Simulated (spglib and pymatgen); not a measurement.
Y2Hf2O7: cubic, a = 10.4293 Å, b = 10.4293 Å, c = 10.4293 Å, α = 90.00°, β = 90.00°, γ = 90.00°.

### Question
Compute d for (032) and (312) and their interplanar angle.

### Answer
d(032) = 2.893 Å, d(312) = 2.787 Å, angle between normals 58.7°; both lie in the zone [4 6 -9].

### Question
Compute d for (223) and (0 -2 3) and their interplanar angle.

### Answer
d(223) = 2.529 Å, d(0 -2 3) = 2.893 Å, angle between normals 70.3°; both lie in the zone [6 -3 -2].

### Question
Give the spacings of the planes (1 -2 2) and (-2 0 3) and the angle between them.

### Answer
d(1 -2 2) = 3.476 Å, d(-2 0 3) = 2.893 Å, angle between normals 68.3°; both lie in the zone [-6 -7 -4].

Coordinates from mp-561442 of the Materials Project (computed, not measured). (spglib and pymatgen; tolerance 0.01 Å.)
